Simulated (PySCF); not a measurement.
Gas-phase reaction: 2 CH₄ → 2 CH₃ + H₂

Computed with PySCF and rigid-rotor harmonic-oscillator thermochemistry at 1 bar. 'Table' is the NASA 1993 thermochemical table (part measured, part estimated). † marks an energy on the PBE0/def2-TZVP geometry and frequencies. MP2 freezes the core. Open shells (unrestricted): CH₃ (multiplicity 2); the rest are closed-shell singlets. MP2 isn't extrapolated to the basis-set limit.

```json
[
 {"level": "table", "ΔH°(298 K), kJ": "443.0"},
 {"level": "BLYP/def2-TZVP†", "ΔH°(298 K), kJ": "418.8"},
 {"level": "MP2/def2-SVP†", "ΔH°(298 K), kJ": "448.6"},
 {"level": "MP2/def2-TZVPP†", "ΔH°(298 K), kJ": "[?]"},
 {"level": "PBE0/def2-QZVP†", "ΔH°(298 K), kJ": "[?]"},
 {"level": "ωB97M-V/def2-TZVP†", "ΔH°(298 K), kJ": "445.6"},
 {"level": "ωB97X-V/def2-TZVP†", "ΔH°(298 K), kJ": "[?]"}
]
```

### Question
Some entries are withheld; supply them.

### Answer

- MP2/def2-TZVPP†, ΔH°(298 K), kJ: 448.4
- PBE0/def2-QZVP†, ΔH°(298 K), kJ: 435.6
- ωB97X-V/def2-TZVP†, ΔH°(298 K), kJ: 447.3
